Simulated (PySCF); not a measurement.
Gas-phase reaction: 4 AlHCl₂ + 2 AlH ⇌ 4 AlCl₂ + Al₂H₆

Computed with PySCF and rigid-rotor harmonic-oscillator thermochemistry at 1 bar. † marks an energy on the PBE0/def2-TZVP geometry and frequencies; other levels use their own. CCSD(T) freezes the core. 6-31G* has spherical d functions here. Open shells (unrestricted): AlCl₂ (multiplicity 2); the rest are closed-shell singlets. AlHCl₂, Al₂H₆: computed as isolated molecules; such fragments, hydroxides, amides, oligomers or adducts are transient or little studied in the gas. CCSD(T) isn't extrapolated to the basis-set limit; its ΔH°(298 K) is 175.8 kJ in def2-SVP and 160.4 kJ in def2-TZVPP. The harmonic model lacks anharmonicity and excited electronic states, which grow with temperature; levels with a mode under 35 cm⁻¹ are left out.

```
level                ΔE electronic, kJ  ΔH°(298 K), kJ  ΔS°(298 K), J/K  ΔG°(2000 K), kJ
-------------------  -----------------  --------------  ---------------  ---------------
BLYP/def2-TZVP†                    124             137              -96              334
CCSD(T)/def2-SVP†                  162             176              -96              372
CCSD(T)/def2-TZVPP†                147             160              -96              357
HF/6-31G*                           58              71              -97              271
HF/def2-TZVP†                       48              62              -96              258
M06-2X/def2-TZVP†                   92             105              -96              302
PBE0/def2-SVP†                      89             103              -96              299
ωB97M-V/def2-TZVP†                 169             183              -96              379
ωB97X-V/def2-TZVP†                 137             150              -96              346
```
ΔH° is lowest at HF/def2-TZVP† and highest at ωB97M-V/def2-TZVP†. No reference value is set beside these.
